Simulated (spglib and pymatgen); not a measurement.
An unreduced description of a crystal follows.

```
Ba(P2Pd)2
1.0
    6.88507     1.07407    -8.80104
    0.36516     3.58674     4.39800
    5.03656    -1.81362    -4.26400
Ba P Pd
1 4 2
Direct
  0.03605   0.73782   0.47327
  0.76224   0.46401   0.24708
  0.53605   0.23782   0.69946
  0.53605   0.23782   0.24708
  0.30986   0.01163   0.69946
  0.78605   0.98782   0.47327
  0.28605   0.48782   0.47327
```

**Question.** Find the space group, the conventional cell and the occupied Wyckoff positions.

**Answer.** Tetragonal, point group 4/mmm, Pearson symbol tI14; the primitive cell holds 7 atoms. Sites, in one of the equivalent choices of origin:

Space group I4/mmm (No. 139); a = b = 6.844 Å, c = 5.974 Å, α = β = γ = 90.00°

| atom | site | symmetry | x | y | z |
|---|---|---|---|---|---|
| Ba | 2a | 4/mmm | 0.0000 | 0.0000 | 0.0000 |
| P | 8j | m2m. | 0.0000 | 0.2262 | 0.5000 |
| Pd | 4d | -4m2 | 0.0000 | 0.5000 | 0.2500 |

The structure is the DFT-relaxed one (GGA, GGA+U or r2SCAN) of Materials Project entry mp-28895. Analysis: spglib and pymatgen, 0.01 Å.
